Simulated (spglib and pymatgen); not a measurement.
The cell below is in an arbitrary setting: basis, origin, orientation and order of atoms are not standard.

```
CELL_PARAMETERS angstrom
      0.00000     0.00000   -11.94164
      5.84277     5.84277     0.00000
      0.00000    -5.84277     0.00000
ATOMIC_POSITIONS crystal
  Ag 0.12584 0.93255 0.14973
  In 0.87994 0.43255 0.64973
  In 0.62584 0.43255 0.14973
  In 0.37174 0.93255 0.64973
  In 0.37174 0.43255 0.64973
  In 0.87994 0.93255 0.64973
  Se 0.24504 0.66134 0.60731
  Se 0.24504 0.20376 0.69215
  Se 0.00664 0.20376 0.14973
  Se 0.00664 0.66134 0.14973
  Se 0.73896 0.70436 0.69335
  Se 0.51272 0.70436 0.14973
  Se 0.73896 0.16074 0.60611
  Se 0.51272 0.16074 0.14973
```

Question: Find the space group, the conventional cell and the occupied Wyckoff positions.

Answer: Tetragonal, point group -42m, Pearson symbol tP14; the primitive cell holds 14 atoms. Sites, in one of the equivalent choices of origin:

Space group P-42m (No. 111); a = 5.843 Å, b = 5.843 Å, c = 11.942 Å, α = 90.00°, β = 90.00°, γ = 90.00°

```tsv
atom	site	symmetry	x	y	z
In	4m	2..	0.0000	0.5000	0.2541
In	1d	-42m	0.5000	0.5000	0.0000
Ag	1c	-42m	0.0000	0.0000	0.5000
Se	4n	..m	0.2282	0.2282	0.1131
Se	4n	..m	0.2712	0.2712	0.6192
```

Structure: Materials Project mp-571103, relaxed with DFT. Analysis: spglib and pymatgen, 0.01 Å.
